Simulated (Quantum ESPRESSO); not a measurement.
Parameter sweep on SrMg2 (P-6m2, 6 atoms in the cell)

```xyz
6
Lattice="4.0521 0.0000 0.0000 -2.0261 3.5092 0.0000 0.0000 0.0000 14.9576" Properties=species:S:1:pos:R:3 pbc="T T T"
Sr     2.0261     1.1697     2.7235
Sr     2.0261     1.1697    12.2342
Mg     2.0261     1.1697     7.4788
Mg     0.0000     0.0000     5.4904
Mg     0.0000     0.0000     9.4673
Mg     0.0000     0.0000     0.0000
```

Base run A: LDA (PZ), GBRV 1.5 ultrasoft (LDA) pseudopotentials (Quantum ESPRESSO), self-consistent single point.

Its settings: ecutwfc = 40 Ry; ecutrho = 200 Ry; occupations = smearing; smearing = cold; degauss = 0.0147 Ry; potentials = {Sr: sr_lda_v1.uspp.F.UPF, Mg: mg_lda_v1.4.uspp.F.UPF}; K_POINTS = automatic 7 7 2 0 0 0; conv_thr = 1e-10 Ry; mixing_beta = 0.4.

The starting cell comes from a database of computed structures (which also holds hypothetical and non-ambient phases and stackings), without a prior relaxation at this level.

ΔF is the free energy per atom less that of run A. 

Run A gave: pressure (GPa) -1.53; largest force (eV/Å) 0.121; TS (meV/atom) 0.1; k-points 16.

Runs:
- B: degauss, K_POINTS = 0.002205 Ry, automatic 8 8 2 0 0 0
- C: degauss, K_POINTS = 0.0073499 Ry, automatic 8 8 2 0 0 0
- D: degauss, K_POINTS = 0.02205 Ry, automatic 8 8 2 0 0 0
- E: degauss, K_POINTS = 0.002205 Ry, automatic 9 9 3 0 0 0
- F: degauss, K_POINTS = 0.0073499 Ry, automatic 9 9 3 0 0 0
- G: degauss, K_POINTS = 0.02205 Ry, automatic 9 9 3 0 0 0
- H: degauss, K_POINTS = 0.002205 Ry, automatic 10 10 3 0 0 0
- I: degauss, K_POINTS = 0.0073499 Ry, automatic 10 10 3 0 0 0
- J: degauss, K_POINTS = 0.02205 Ry, automatic 10 10 3 0 0 0

Q: What does run B change against A?

A: The free energy goes up by 6.5 meV/atom, the pressure hardly changes (-1.53 to -1.54 GPa) and the largest force goes from 0.121 to 0.133 eV/Å.

Q: What does run E change against A?

A: The free energy goes up by 8.1 meV/atom, the pressure moves little (-1.53 to -1.50 GPa) and the largest force goes from 0.121 to 0.101 eV/Å.

| run | ΔF (meV/atom) | pressure (GPa) | largest force (eV/Å) | TS (meV/atom) | k-points |
|---|---|---|---|---|---|
| A | 0.00 | -1.53 | 0.121 | 0.1 | 16 |
| B | 6.5 | -1.54 | 0.133 | 0.3 | 20 |
| C | 5.8 | -1.55 | 0.135 | 0.9 | 20 |
| D | 2.8 | -1.55 | 0.118 | 4.7 | 20 |
| E | 8.1 | -1.50 | 0.101 | -0.1 | 24 |
| F | 7.4 | -1.49 | 0.095 | 1.6 | 24 |
| G | 5.8 | -1.50 | 0.093 | 5.9 | 24 |
| H | 5.3 | -1.50 | 0.151 | 0.2 | 28 |
| I | 5.0 | -1.52 | 0.145 | 0.0 | 28 |
| J | 2.1 | -1.53 | 0.111 | 5.7 | 28 |
